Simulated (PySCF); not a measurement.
Gas-phase reaction: AlF3 + 2 Cl2 + 2 AlCl = 3 AlCl2F

Method: PySCF energies (xtb for GFN2) plus ideal-gas RRHO corrections (1 bar). 'Table' is the NASA 1993 thermochemical table (part measured, part estimated). After a fit of one offset per element over all species, the range-separated, M06-2X, PBE0/def2-QZVP and CCSD(T)/def2-TZVPP enthalpies, where run, lie to one side of the table for AlCl (-22 kJ/mol): a fault of the table's entry, another state or a shared error of the levels is possible; this was not checked at source. † marks an energy on the PBE0/def2-TZVP geometry and frequencies; other levels use their own. CCSD(T) freezes the core. 6-31G* has spherical d functions here. All species are closed-shell singlets. B3LYP is the form with VWN-RPA correlation. CCSD(T) isn't extrapolated to the basis-set limit; its ΔH°(298 K) is -1103.6 kJ in def2-SVP and -1073.4 kJ in def2-TZVPP. The harmonic model lacks anharmonicity and excited electronic states, which grow with temperature; levels with a mode under 35 cm⁻¹ are left out. The table's entry may be an old estimate for AlF3, AlCl, AlCl2F (not checked at source).

```tsv
level	ΔH°(298 K), kJ	minus table	ΔG°(1000 K), kJ
table	-1060.1	-	-821.1
B3LYP/6-31G*	-1039.5	20.6	-796.3
CCSD(T)/def2-SVP†	-1103.6	-43.5	-862.8
GFN2-xTB	-1154.0	-93.9	-921.6
HF/def2-TZVP†	-1107.8	-47.7	-866.9
PBE/def2-SVP	-1058.1	2.0	-815.5
PBE/def2-TZVP†	-1002.6	57.5	-761.8
PBE0/def2-TZVP	-1057.2	2.9	-816.3
ωB97M-V/def2-TZVP†	-1055.0	5.1	-814.1
```
